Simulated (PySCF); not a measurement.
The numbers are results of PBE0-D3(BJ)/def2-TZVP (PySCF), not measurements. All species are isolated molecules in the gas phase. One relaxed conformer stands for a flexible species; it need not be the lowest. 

Reference species (SMILES): `[CH]S` (excited triplet; H–C–S–H torsion 98°) (neutral, multiplicity 3).

```json
{
  "highest_occupied_spin_orbital": "-6.35 eV"
}
```

Changed species: `[CH]N` (excited triplet) (X = amino, multiplicity 3; the reference has X = mercapto, multiplicity 3).

Problem. Predict the effect on the highest occupied spin orbital.

Solution. the highest occupied spin orbital rises by 0.63 eV, to -5.72 eV.
